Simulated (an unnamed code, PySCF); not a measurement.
Ways to break one bond of N[Si](Br)(Br)Br:

A. N[Si](Br)(Br)Br → Br[Si](Br)Br + [NH2] (NH2)
B. N[Si](Br)(Br)Br → N[Si](Br)Br + Br atom
C. N[Si](Br)(Br)Br -> [NH][Si](Br)(Br)Br + H atom

Quantity: bond dissociation energy (enthalpy at 298 K, with B3LYP-D3(BJ) rigid-rotor harmonic-oscillator terms), kcal/mol. Each molecule is optimised on its own at B3LYP-D3(BJ)/def2-TZVP (unnamed code), one conformer each, not searched for the lowest. Frequencies are from the unnamed code or PySCF. Cores are frozen in the correlated levels unless marked. Open shells are spin-unrestricted. Spin-orbit coupling is left out. The frozen core is the preceding noble-gas configuration, with the filled d and f shells of earlier blocks. No relativistic terms. CBS marks a two-point X^-3 extrapolation of the correlation energy; Hartree-Fock from the larger set. [CCSD(T)-MP2]/basis is that difference in the basis named.

```json
[
 {"": "A", "B3LYP-D4/def2-TZVPD (unnamed code + dftd4)": "99.0", "B2PLYP/def2-TZVPD (unnamed code)": "100.8", "SCS-MP2/def2-TZVPP (unnamed code)": "107.8", "RI-MP2/CBS(def2-TZVPP,def2-QZVPP)+[CCSD(T)-MP2]/def2-TZVPP (unnamed code)": "107.1"},
 {"": "B", "B3LYP-D4/def2-TZVPD (unnamed code + dftd4)": "88.8", "B2PLYP/def2-TZVPD (unnamed code)": "88.9", "SCS-MP2/def2-TZVPP (unnamed code)": "93.5", "RI-MP2/CBS(def2-TZVPP,def2-QZVPP)+[CCSD(T)-MP2]/def2-TZVPP (unnamed code)": "95.3"},
 {"": "C", "B3LYP-D4/def2-TZVPD (unnamed code + dftd4)": "109.4", "B2PLYP/def2-TZVPD (unnamed code)": "110.0", "SCS-MP2/def2-TZVPP (unnamed code)": "114.2", "RI-MP2/CBS(def2-TZVPP,def2-QZVPP)+[CCSD(T)-MP2]/def2-TZVPP (unnamed code)": "114.2"}
]
```
